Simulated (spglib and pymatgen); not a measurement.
ErH$_{3}$O$_{3}$ in P6₃/m

Space group P6₃/m (No. 176); a = b = 6.327 Å, c = 3.485 Å, α = β = 90.00°, γ = 120.00°

```
atom  site  symmetry       x       y       z
----  ----  --------  ------  ------  ------
Er      2c      -6..  0.3333  0.6667  0.2500
H       6h       m..  0.2814  0.1380  0.2500
O       6h       m..  0.3988  0.3124  0.2500
```

In the conventional cell, repeated periodically, the Er atom at (0.3333, 0.6667, 0.2500) of the first cell is replaced by Sc; no atom relaxes.

Problem. What space group results, and how do the sites split?

Solution. Hexagonal, point group -6 (order 6, from 12), Pearson symbol hP14. (No energy is implied.) Sites in one of the equivalent settings:

Space group P-6 (No. 174); a = b = 6.3269 Å, c = 3.4850 Å, α = β = 90.00°, γ = 120.00°

```csv
atom,site,symmetry,x,y,z
Sc,1c,-6..,0.3333,0.6667,0.0000
Er,1f,-6..,0.6667,0.3333,0.5000
H,3j,m..,0.2815,0.1380,0.0000
H,3k,m..,0.1435,0.2814,0.5000
O,3k,m..,0.0864,0.3988,0.5000
O,3j,m..,0.3988,0.3124,0.0000
```

Structure: Materials Project mp-24645, relaxed with DFT. By spglib and pymatgen, symprec 0.01 Å.
